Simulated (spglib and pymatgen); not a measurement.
Simulated powder pattern, Co Kα, λ = 1.79026 Å (kinematic, ideal powder, no thermal factors, no anomalous dispersion; the 14 strongest lines at most, above 1 %, up to 2θ = 90°):

| 2θ (°) | I/Imax (%) |
|---|---|
| 21.07 | 6.9 |
| 34.74 | 32 |
| 40.99 | 100 |
| 42.90 | 7.8 |
| 49.95 | 17 |
| 62.28 | 11 |
| 66.53 | 35 |
| 73.33 | 44 |
| 83.76 | 4.5 |
| 87.61 | 11 |
| 88.88 | 4.7 |

**Question.** Pick the candidate that matches the pattern.
(A) La4Ni3O10, I4/mmm (No. 139), a = b = 3.8730 Å, c = 28.0059 Å, α = β = γ = 90.00°
(B) ErNiO3, P2₁/c (No. 14), a = 5.1814 Å, b = 5.5590 Å, c = 9.0516 Å, α = γ = 90.00°, β = 124.87°
(C) Fe2B2O5, P-1 (No. 2), a = 3.2118 Å, b = 6.1798 Å, c = 9.3022 Å, α = 104.31°, β = 90.26°, γ = 91.56°
(D) Fe2NiO4, Fd-3m, origin choice 1 (No. 227), a = b = c = 8.4800 Å, α = β = γ = 90.00°

**Answer.** D, Fe2NiO4, Fd-3m, origin choice 1 (No. 227), a = b = c = 8.4800 Å, α = β = γ = 90.00°

Other candidates: Fe2B2O5, DFT-relaxed, Materials Project mp-19333; ErNiO3, DFT-relaxed, Materials Project mp-1189736; La4Ni3O10, DFT-relaxed, Materials Project mp-19298.

Coordinates from mp-22684 of the Materials Project (computed, not measured). Worked out with spglib and pymatgen to 0.01 Å.
